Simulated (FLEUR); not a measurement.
Checking a run of FLEUR on TlAu₃ (I4/mmm, 4 atoms in the cell). The aim is a self-consistent single point with DFT, LDA (Vosko-Wilk-Nusair), all-electron FLAPW (FLEUR), scalar-relativistic valence.

Input as run:

```xml
# input of inpgen
TlAu3
&input film=f /
-0.3851892050 0.3851892050 0.8386051232
0.3851892050 -0.3851892050 0.8386051232
0.3851892050 0.3851892050 -0.8386051232
10.2569182539
1.0 1.0 1.0

4
81 0.0000000000 0.0000000000 0.0000000000
79 0.7500000000 0.2500000000 0.5000000000
79 0.2500000000 0.7500000000 0.5000000000
79 0.5000000000 0.5000000000 0.0000000000

&comp jspins=1 /
&exco xctyp='vwn' /
&kpt div1=5 div2=5 div3=5 /
&end /
# inp.xml
<?xml version="1.0" encoding="UTF-8" standalone="no"?>
<fleurInput fleurInputVersion="0.39">
   <comment>
      TlAu3                                                                                               
   </comment>
   <calculationSetup>
      <cutoffs Kmax="3.9" Gmax="13.7" GmaxXC="13.7" numbands="0"/>
      <scfLoop itmax="100" minDistance="5.0" maxIterBroyd="15" imix="Anderson" alpha="0.05" precondParam="0.0" spinf="2.0"/>
      <coreElectrons ctail="T" frcor="F" kcrel="0" coretail_lmax="0"/>
      <xcFunctional name="vwn" relativisticCorrections="F"/>
      <magnetism jspins="1"/>
      <soc l_soc="F" theta="0.0" phi="0.0" spav="F"/>
      <expertModes spex="0" secvar="F"/>
      <geometryOptimization l_f="F" forcealpha="1.0" forcemix="BFGS" epsdisp="0.00001" epsforce="0.00001"/>
      <ldaU l_linMix="F" mixParam="0.05" spinf="1.0"/>
   </calculationSetup>
   <cell>
      <bzIntegration valenceElectrons="64.0" mode="hist" fermiSmearingEnergy="0.00183747">
         <kPointListSelection listName="default-1"/>
         <!-- k-points included here -->
         <xi:include xmlns:xi="http://www.w3.org/2001/XInclude" href="kpts.xml"> </xi:include>
      </bzIntegration>
      <!-- symmetry operations included here -->
      <xi:include xmlns:xi="http://www.w3.org/2001/XInclude" href="sym.xml"> </xi:include>
      <bulkLattice scale="1.0">
         <bravaisMatrix>
            <row-1>   -3.9508541879697292     3.9508541879697292     8.6015041959641394</row-1>
            <row-2>    3.9508541879697292    -3.9508541879697292     8.6015041959641394</row-2>
            <row-3>    3.9508541879697292     3.9508541879697292    -8.6015041959641394</row-3>
         </bravaisMatrix>
      </bulkLattice>
   </cell>
   <atomSpecies>
      <species name="Thallium (Tl)" element="Tl" atomicNumber="81">
         <mtSphere radius="2.61" gridPoints="899" logIncrement="0.015"/>
         <atomicCutoffs lmax="10" lnonsphr="8"/>
         <electronConfig flipSpins="F">
            <coreConfig>(1s1/2) (2s1/2) (2p1/2) (2p3/2) (3s1/2) (3p1/2) (3p3/2) (4s1/2) (3d3/2) (3d5/2) (4p1/2) (4p3/2) (5s1/2) (4d3/2) (4d5/2) (4f5/2) (4f7/2) (5p1/2) (5p3/2)</coreConfig>
            <valenceConfig>(6s1/2) (5d3/2) (5d5/2) (6p1/2) (6p3/2)</valenceConfig>
            <stateOccupation state="(6p1/2)" spinUp="0.1666666666667" spinDown="0.1666666666667"/>
            <stateOccupation state="(6p3/2)" spinUp="0.3333333333333" spinDown="0.3333333333333"/>
         </electronConfig>
         <energyParameters s="6" p="6" d="6" f="5"/>
         <lo type="SCLO" l="2" n="5" eDeriv="0"/>
      </species>
      <species name="Gold (Au)" element="Au" atomicNumber="79">
         <mtSphere radius="2.61" gridPoints="899" logIncrement="0.015"/>
         <atomicCutoffs lmax="10" lnonsphr="8"/>
         <electronConfig flipSpins="F">
            <coreConfig>(1s1/2) (2s1/2) (2p1/2) (2p3/2) (3s1/2) (3p1/2) (3p3/2) (4s1/2) (3d3/2) (3d5/2) (4p1/2) (4p3/2) (5s1/2) (4d3/2) (4d5/2) (4f5/2) (4f7/2)</coreConfig>
            <valenceConfig>(5p1/2) (5p3/2) (6s1/2) (5d3/2) (5d5/2)</valenceConfig>
            <stateOccupation state="(6s1/2)" spinUp="0.5" spinDown="0.5"/>
         </electronConfig>
         <energyParameters s="6" p="6" d="5" f="5"/>
         <lo type="SCLO" l="1" n="5" eDeriv="0"/>
         <lo type="HELO" l="2" n="6" eDeriv="0"/>
      </species>
   </atomSpecies>
   <atomGroups>
      <atomGroup species="Thallium (Tl)">
         <relPos label="                   1">.0000000000 .0000000000 .0000000000</relPos>
         <force calculate="T" relaxXYZ="TTT"/>
      </atomGroup>
      <atomGroup species="Gold (Au)">
         <relPos label="                   2">-1.000/4.000 1.000/4.000 1.000/2.000</relPos>
         <relPos label="                   3">1.000/4.000 -1.000/4.000 1.000/2.000</relPos>
         <force calculate="T" relaxXYZ="TTT"/>
      </atomGroup>
      <atomGroup species="Gold (Au)">
         <relPos label="                   4">1.000/2.000 1.000/2.000 .0000000000</relPos>
         <force calculate="T" relaxXYZ="TTT"/>
      </atomGroup>
   </atomGroups>
   <output dos="F" band="F" slice="F">
      <checks vchk="F" cdinf="F"/>
      <bandDOS minEnergy="-.5*Htr" maxEnergy="0.5*Htr" sigma="0.015" storeEVData="T"/>
      <vacuumDOS vacdos="F" integ="F" star="F" nstars="0" locx1="0.0" locy1="0.0" locx2="0.0" locy2="0.0" nstm="0" tworkf="0.0"/>
      <unfoldingBand unfoldBand="F" supercellX="1" supercellY="1" supercellZ="1"/>
      <plotting iplot="0" polar="F">
         <plot TwoD="T" vec1="  1.0  0.0  0.0" vec2="  0.0  1.0  0.0" vec3="  0.0  0.0  1.0" zero="  0.0  0.0  0.0" file="plot"/>
      </plotting>
      <chargeDensitySlicing numkpt="0" minEigenval="0.0" maxEigenval="0.0" nnne="0" pallst="F"/>
      <specialOutput eonly="F"/>
      <magneticCircularDichroism mcd="F" energyLo="-10.0" energyUp="0.0"/>
   </output>
  <!-- We include the file relax.xml here to enable relaxations (see documentation) -->
  <xi:include xmlns:xi="http://www.w3.org/2001/XInclude" href="relax.xml"> <xi:fallback/> </xi:include>
</fleurInput>
```

Log, with long lists cut:

```
      Welcome to FLEUR        (www.flapw.de)
      MaX-Release 8.1          (www.max-centre.eu)

 ========== k-point set info ==========
 Selected k-point list: default-1
 k-point list type: mesh
 5 x 5 x 5
 Number of k points: 18

 ------------Calculation Setup---------------------------
           1           2           3           6           9          18
 Number of basis functions:          591
 Iteration:     1   Distance:      14.71433241 me/bohr^3
 Iteration:     2   Distance:      13.00160802 me/bohr^3
 Iteration:     3   Distance:       5.87983801 me/bohr^3
 Iteration:     4   Distance:       2.49152971 me/bohr^3
 Run finished successfully
 Stop message:
   all done

[file out, last iteration]
             iter=      4
[...]
          total density-effective poten   -1.3673900093E+05
          total charge density-energy d   -1.4356392041E+03
 Updated energy parameters for spin:           1
[...]
 fermi energy and band-weighting factors:
    0.949216

[...]
FERMIE:
          first approx. to ef    (T=0)  :   0.338247 htr   (energy of the highest occ. eigenvalue)
          number of occ. states  (T=0)  :        574
          first approx. to seigv (T=0)  : -25.168254 htr
          sum of weights of occ. states :  32.024000
          sum of semicore charge        :   0.000000 e
FERHIS:  Fermi-Energy by histogram:
          bandgap                     :   0.004272 htr
   [... lines left out ...]
          charge neutrality (T=0)     :   0.048000    (zero if the highest occ. eigenvalue is "entirely" occupied)
     EF_NEWTON:  Adjust Fermi-Energy by Newton-Method.
 Direct bandgap for spin            1 :    2.2476094558331272E-002  Htr
 ---->    free energy=                    -77390.2417092909 htr
   [... lines left out ...]
                       FX_TOT= 0.000000 FY_TOT= 0.000000 FZ_TOT= 0.000000
No new postions, force convergence required= 0.00001; max force distance= 0.00000
---->    distance of charge densities for spin  1                 it=    4:     2.491530 me/bohr**3
GENERALIZED ANDERSON MIXING: alpha=   0.05000 History-length=3
     ******* it=  4  is completed********
```

### Question
Can these results be used? Check the input.

### Answer
The run is not sound. The fault is a convergence threshold that is too loose. A loop that stops early leaves an energy error of second order in the density error, but errors of first order in forces and stress. To fix it, tighten the threshold. The run converged in 4 iterations without an error; against the sound input the free energy falls by 13.2 meV/atom.

The sound input it was made from differs as follows (other fixes are possible):
```diff
-      <scfLoop itmax="100" minDistance="5.0" maxIterBroyd="15" imix="Anderson" alpha="0.05" precondParam="0.0" spinf="2.0"/>
+      <scfLoop itmax="100" minDistance="0.00001" maxIterBroyd="15" imix="Anderson" alpha="0.05" precondParam="0.0" spinf="2.0"/>
-      <geometryOptimization l_f="F" forcealpha="1.0" forcemix="BFGS" epsdisp="0.00001" epsforce="0.00001"/>
+      <geometryOptimization l_f="T" forcealpha="1.0" forcemix="BFGS" epsdisp="0.00001" epsforce="0.00001"/>
```

With that input, the run converged in 19 iterations: free energy E − TS -2105895.7061 eV; Fermi level (on the code's own zero) 9.22 eV (DFT, LDA (Vosko-Wilk-Nusair), all-electron FLAPW (FLEUR), scalar-relativistic valence).

On the sound input: the starting cell comes from a database of computed structures (which also holds hypothetical and non-ambient phases and stackings), without a prior relaxation at this level. Its lattice was rescaled by a random factor within 2.5 % of one. Spin-orbit coupling is off. Values depend on the basis (sphere radii, cutoffs, local orbitals), which need not be converged. The log's line on a gap gives a spacing of levels on this mesh, which the program prints for metals too.
